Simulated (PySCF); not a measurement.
C₄H₆N₂, SMILES C(/CN)=C/C#N. Geometry: B3LYP-D3(BJ)/def2-SVP. The values are those of a single conformer.

Give the equilibrium geometry at B3LYP-D3(BJ)/def2-SVP (PySCF confirms it by a frequency run) as a Z-matrix. (The exact figures need the calculation; the answer reports its results.)

This is not unique; one that fits is 
```
C
C 1 1.3456
H 2 1.0938 1 120.57
H 1 1.0949 2 118.64 3 1.35
C 2 1.4315 3 116.02 1 -179.75
N 5 1.1619 3 152.02 2 179.44
C 1 1.4988 4 115.19 2 -179.38
H 7 1.1062 1 107.28 4 -71.41
H 7 1.1085 8 106.21 1 117.34
N 7 1.4585 8 107.73 9 124.21
H 10 1.0191 7 110.50 8 -53.32
H 10 1.0203 11 106.61 7 119.79
```
Charge 0, spin multiplicity 1.
